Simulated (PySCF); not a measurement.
Gas-phase reaction: 2 Al(CH3)F2 + CH4 ⇌ 2 AlH + 4 F + C3H8

Energies from PySCF, thermal terms from the rigid-rotor harmonic-oscillator model, ideal gas at 1 bar. † marks an energy on the PBE0/def2-TZVP geometry and frequencies. MP2 and CCSD(T) freeze the core. Open shells (unrestricted): F (multiplicity 2, electronic degeneracy 6); the rest are closed-shell singlets. Spin-orbit splitting is ignored; it lowers the true energy and changes the entropy of F. Methyl groups turn as free rotors in Al(CH3)F2. Al(CH3)F2: computed as isolated molecules; such fragments, hydroxides, amides, oligomers or adducts are transient or little studied in the gas. MP2 isn't extrapolated to the basis-set limit; its ΔH°(298 K) is 2437.6 kJ in def2-SVP and 2567.7 kJ in def2-TZVPP. CCSD(T) isn't extrapolated to the basis-set limit; its ΔH°(298 K) is 2276.9 kJ in def2-SVP and 2402.5 kJ in def2-TZVPP. The harmonic model lacks anharmonicity and excited electronic states, which grow with temperature; levels with a mode under 35 cm⁻¹ are left out. Internal rotation in C3H8 is treated as a harmonic vibration of one conformer, which makes the entropy rough.

| level | ΔE electronic, kJ | ΔH°(298 K), kJ | ΔS°(298 K), J/K | ΔG°(1000 K), kJ |
|---|---|---|---|---|
| BLYP/def2-TZVP† | 2464 | 2437 | 480 | 1950 |
| CCSD(T)/def2-SVP† | 2304 | 2277 | 480 | 1790 |
| HF/def2-TZVP† | 1925 | 1899 | 480 | 1412 |
| M06-2X/def2-TZVP† | 2485 | 2458 | 480 | 1971 |
| MP2/def2-SVP† | 2464 | 2438 | 480 | 1951 |
| MP2/def2-TZVPP† | 2594 | 2568 | 480 | 2081 |
| r2SCAN/def2-TZVP† | 2519 | 2493 | 480 | 2006 |
| ωB97M-V/def2-TZVP† | 2462 | 2435 | 480 | 1948 |
ΔH° is lowest at HF/def2-TZVP† and highest at MP2/def2-TZVPP†. No reference value is set beside these.
